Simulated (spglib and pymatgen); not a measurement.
# Nd6Zn4Pd13 structure problem

An unreduced description of a crystal follows.

```
Nd6Zn4Pd13
1.0
   -3.95187    -5.04938    12.14005
   -4.13708    -6.24329     3.81986
    7.98164     0.10009     2.63984
Nd Pd Zn
6 13 4
Direct
  0.77781   0.01570   0.78969
  0.47503   0.01570   0.78969
  0.77781   0.71292   0.09247
  0.47503   0.62126   0.39525
  0.17225   0.92404   0.09247
  0.17225   0.62126   0.39525
  0.47503   0.98740   0.42355
  0.47503   0.64956   0.76139
  0.80611   0.98740   0.42355
  0.80611   0.31848   0.09247
  0.80611   0.65632   0.43031
  0.14395   0.31172   0.42355
  0.47503   0.31848   0.09247
  0.80611   0.32524   0.76139
  0.13719   0.32524   0.76139
  0.14395   0.98064   0.75463
  0.14395   0.64956   0.76139
  0.81287   0.31172   0.42355
  0.14395   0.31848   0.09247
  0.47503   0.81848   0.09247
  0.97503   0.81848   0.09247
  0.97503   0.31848   0.59247
  0.47503   0.31848   0.59247
```

Task: Reduce this cell to its standard setting and name the space group.

Result: Cubic, point group m-3m, Pearson symbol cI46; the primitive cell holds 23 atoms. Sites, in one of the equivalent choices of origin:

Space group Im-3m (No. 229); a = 9.7081 Å, b = 9.7081 Å, c = 9.7081 Å, α = 90.00°, β = 90.00°, γ = 90.00°

| atom | site | symmetry | x | y | z |
|---|---|---|---|---|---|
| Nd | 12e | 4m.m | 0.0000 | 0.0000 | 0.3028 |
| Zn | 8c | .-3m | 0.2500 | 0.2500 | 0.2500 |
| Pd | 24h | m.m2 | 0.0000 | 0.3311 | 0.3311 |
| Pd | 2a | m-3m | 0.0000 | 0.0000 | 0.0000 |

The structure is the DFT-relaxed one (GGA, GGA+U or r2SCAN) of Materials Project entry mp-1190606. By spglib and pymatgen, symprec 0.01 Å.
